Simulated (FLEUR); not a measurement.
# Magnetic state of 1 ML Fe on Pt(001), 2 substrate layers from several starts, part 2 of 2

Aim: find out whether 1 ML Fe on Pt(001), 2 substrate layers carries moments, and which collinear order costs least.

FLEUR MaX-R8.1; PBE; all-electron FLAPW film, Dirac cores, scalar-relativistic bands.

So far, largest spin moment in the muffin-tin sphere (μB): step 2 (start 1: ferro +) 3.11; step 3 (start 2: antiferro q=(1/2,1/2,0) +-) 3.09; step 4 (run 3 (antiferro q=(0,1/2,0) +-)) 3.01.

## (7) Energies of the orders (continued)

Orders:

| start | final state | typed order kept | energy over the lowest (meV a seeded atom) | largest sphere moment (μB) | net moment (μB a primitive cell) | mesh matched | CPU time (s) |
| --- | --- | --- | --- | --- | --- | --- | --- |
| ferro + | ferromagnetic | yes | 0 | 3.114 | 3.501 | yes | 300.9 |
| antiferro q=(1/2,1/2,0) +- | antiferromagnetic | yes | 8.128 | 3.091 | 0 | yes | 1099 |
| antiferro q=(0,1/2,0) +- | antiferromagnetic | yes | 33.04 | 3.014 | 0 | yes | 1152 |
| no spin polarisation | non-magnetic | - | 939.6 | 0 | 0 | yes | 146.8 |

## (8) Spin–orbit coupling, moments along z

Spin–orbit coupling ties the spins to the lattice and lets orbital moments form.

A new self-consistent run of the start ferro +, with the moments along z.

inp.xml reads:

```
<?xml version="1.0" encoding="UTF-8" standalone="no"?>
<fleurInput fleurInputVersion="0.39">
   <comment>
      FePt2
   </comment>
   <calculationSetup>
      <cutoffs Kmax="3.6" Gmax="10.8" GmaxXC="10.8" numbands="108"/>
      <scfLoop itmax="120" minDistance="0.00002" maxIterBroyd="15" imix="Anderson" alpha="0.03" precondParam="0.0" spinf="2.0" sdNocoIR="T"/>
      <coreElectrons ctail="T" frcor="F" kcrel="0" coretail_lmax="0"/>
      <xcFunctional name="pbe" relativisticCorrections="F"/>
      <magnetism jspins="2"/>
      <soc l_soc="T" theta="0.0" phi="0.0" spav="F"/>
      <expertModes spex="0" secvar="F"/>
      <geometryOptimization l_f="F" forcealpha="1.0" forcemix="BFGS" epsdisp="0.00001" epsforce="0.00001"/>
      <ldaU l_linMix="F" mixParam="0.05" spinf="1.0"/>
   </calculationSetup>
   <cell>
      <bzIntegration valenceElectrons="48.0" mode="hist" fermiSmearingEnergy="0.00110248">
         <kPointListSelection listName="default-1"/>
         <xi:include xmlns:xi="http://www.w3.org/2001/XInclude" href="kpts.xml"> </xi:include>
      </bzIntegration>
      <xi:include xmlns:xi="http://www.w3.org/2001/XInclude" href="sym.xml"> </xi:include>
      <filmLattice scale="1.0" dVac="12.62" dTilda="15.12">
         <bravaisMatrixFilm>
            <row-1>    5.2404580976381219     0.0000000000000000</row-1>
            <row-2>    0.0000000000000000     5.2404580976381219</row-2>
         </bravaisMatrixFilm>
         <vacuumEnergyParameters vacuum="1" spinUp="-.25" spinDown="-.25"/>
         <vacuumEnergyParameters vacuum="2" spinUp="-.25" spinDown="-.25"/>
      </filmLattice>
   </cell>
   <atomSpecies>
      <species name="Platinum (Pt)" element="Pt" atomicNumber="78">
         <mtSphere radius="2.38" gridPoints="787" logIncrement="0.017"/>
         <atomicCutoffs lmax="8" lnonsphr="6"/>
         <electronConfig flipSpins="F">
            <coreConfig>(1s1/2) (2s1/2) (2p1/2) (2p3/2) (3s1/2) (3p1/2) (3p3/2) (4s1/2) (3d3/2) (3d5/2) (4p1/2) (4p3/2) (5s1/2) (4d3/2) (4d5/2) (4f5/2) (4f7/2)</coreConfig>
            <valenceConfig>(5p1/2) (5p3/2) (6s1/2) (5d3/2) (5d5/2)</valenceConfig>
            <stateOccupation state="(6s1/2)" spinUp="0.500000" spinDown="0.500000"/>
            <stateOccupation state="(5d3/2)" spinUp="1.800000" spinDown="1.800000"/>
            <stateOccupation state="(5d5/2)" spinUp="2.700000" spinDown="2.700000"/>
         </electronConfig>
         <energyParameters s="6" p="6" d="5" f="5"/>
         <lo type="SCLO" l="1" n="5" eDeriv="0"/>
      </species>
      <species name="Iron (Fe) 2.800" element="Fe" atomicNumber="26">
         <mtSphere radius="2.38" gridPoints="787" logIncrement="0.016"/>
         <atomicCutoffs lmax="8" lnonsphr="6"/>
         <electronConfig flipSpins="F">
            <coreConfig>(1s1/2) (2s1/2) (2p1/2) (2p3/2)</coreConfig>
            <valenceConfig>(3s1/2) (3p1/2) (3p3/2) (4s1/2) (3d3/2) (3d5/2)</valenceConfig>
            <stateOccupation state="(3d3/2)" spinUp="1.4" spinDown="1.0"/>
            <stateOccupation state="(3d5/2)" spinUp="3.0" spinDown="0.6"/>
         </electronConfig>
         <energyParameters s="4" p="4" d="3" f="4"/>
         <lo type="SCLO" l="0" n="3" eDeriv="0"/>
         <lo type="SCLO" l="1" n="3" eDeriv="0"/>
      </species>
   </atomSpecies>
   <atomGroups>
      <atomGroup species="Platinum (Pt)">
         <filmPos label="                   1">.0000000000 .0000000000 -3.5321940062</filmPos>
         <force calculate="T" relaxXYZ="TTT"/>
      </atomGroup>
      <atomGroup species="Platinum (Pt)">
         <filmPos label="                   2">1.000/2.000 1.000/2.000 .1733682635</filmPos>
         <force calculate="T" relaxXYZ="TTT"/>
      </atomGroup>
      <atomGroup species="Iron (Fe) 2.800">
         <filmPos label="                   3">.0000000000 .0000000000 3.5321940062</filmPos>
         <force calculate="T" relaxXYZ="TTT"/>
      </atomGroup>
   </atomGroups>
   <output dos="F" band="F" slice="F">
      <bandDOS minEnergy="-.5*Htr" maxEnergy="0.5*Htr" sigma="0.015" storeEVData="T"/>
      <plotting iplot="0" polar="F">
         <plot TwoD="T" vec1="  1.0  0.0  0.0" vec2="  0.0  1.0  0.0" vec3="  0.0  0.0  1.0" zero="  0.0  0.0 -0.5" file="plot"/>
      </plotting>
      <moessbauerParams electricFieldGradient="F" isomerShift="F" coreHyperfine="F" valenceHyperfine="F"/>
   </output>
</fleurInput>
```

crystal.txt reads:

```
FePt2
&input film=T cartesian=F /
2.77313100000  0.00000000000  0.00000000000
0.00000000000  2.77313100000  0.00000000000
0.00000000000  0.00000000000  1.00000000000
1.8897261246
1.0 1.0 1.0

3
78 0.00000000000  0.00000000000  -3.53219400619
78 0.50000000000  0.50000000000  0.17336826352
26 0.00000000000  0.00000000000  3.53219400619 : 2.800

&soc 0.0000000 0.0000000 /
&kpt div1=10 div2=10 div3=1 gamma=T /
```

The run is started by

```bash
$ OMP_NUM_THREADS=1 inpgen -f crystal.txt > inpgen.log  # inp.xml is then edited as shown
$ OMP_NUM_THREADS=1 mpirun -n 4 fleur_MPI > fleur.log
```

Run time: 5.8 min. Hardware: 4 MPI ranks of Intel Xeon Platinum 8488C (Sapphire Rapids), shared host; peak memory 0.45 GiB.

The run stopped without converging, so none of its numbers is a property of the system.

After 120 cycles the density distance stands at 7.7e-4 me/bohr³, above the threshold of 2e-05.

## (9) Outcome

```yaml
lowest_state_found: ferromagnetic (typed ferro +)
largest_site_spin_moment: 3.11 μB
next_finished_state: antiferromagnetic, 8.13 meV a seeded atom higher
energy_gained_by_spin_polarisation: 940 meV a seeded atom
```

**Reading.** The lowest state found is ferromagnetic, reached from the start ferro +, with moments up to 3.11 μB. The next finished state costs 8.1 meV a seeded atom. Forming the largest moments gains far more than ordering them, so they should outlast the ordering temperature. The self-consistent run with spin–orbit coupling gave no result. This is the lowest of 4 finished starts, no proof of the ground state. A substrate of 2 unrelaxed layers is a model; thickness and relaxation can move these numbers.

[Logs and program files are shortened in this print: banners, set-up blocks, solver, clock and traceback lines can be left out without a mark of their own.]

[Logs are printed without paths, hosts, clocks, repeated set-up lines and the standing remarks that a program may print on its own settings, such as how far it seeks lower states.]

[Hosts, paths, dates, database ids (printed as entryN), source tags and the programs' standing remarks are cut or masked in the printed files.]

[Where a cell is said to come from a database of computed structures, the database is the Materials Project.]
